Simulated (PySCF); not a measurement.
Gas-phase reaction: Si + 5 SiH2F2 = 4 SiH2F + 2 SiHF3

Computed with PySCF and rigid-rotor harmonic-oscillator thermochemistry at 1 bar. † marks an energy on the PBE0/def2-TZVP geometry and frequencies. MP2 freezes the core. Open shells (unrestricted): Si (multiplicity 3, electronic degeneracy 9), SiH2F (multiplicity 2); the rest are closed-shell singlets. Spin-orbit splitting is ignored; it lowers the true energy and changes the entropy of Si. SiH2F: computed as isolated molecules; such fragments, hydroxides, amides, oligomers or adducts are transient or little studied in the gas. MP2 isn't extrapolated to the basis-set limit; its ΔH°(298 K) is 298.7 kJ in def2-SVP and 293.0 kJ in def2-TZVPP. The harmonic model lacks anharmonicity and excited electronic states, which grow with temperature; levels with a mode under 35 cm⁻¹ are left out.

ΔH° and ΔS° at 298 K: HF/def2-TZVP† 239 kJ, 75 J/K; MP2/def2-TZVPP† 293 kJ, 75 J/K; PBE0/def2-QZVP† 238 kJ, 75 J/K.

**Question.** With the heat capacities included, give log10 K (1 bar) at 600, 800, 1000, 1200, 1600 K from HF/def2-TZVP†, MP2/def2-TZVPP†, PBE0/def2-QZVP†.

**Answer.** 
| T (K) | HF/def2-TZVP† | MP2/def2-TZVPP† | PBE0/def2-QZVP† |
|---|---|---|---|
| 600 | -16.8 | -21.6 | -16.8 |
| 800 | -11.6 | -15.2 | -11.6 |
| 1000 | -8.5 | -11.3 | -8.5 |
| 1200 | -6.4 | -8.8 | -6.4 |
| 1600 | -3.9 | -5.7 | -3.9 |
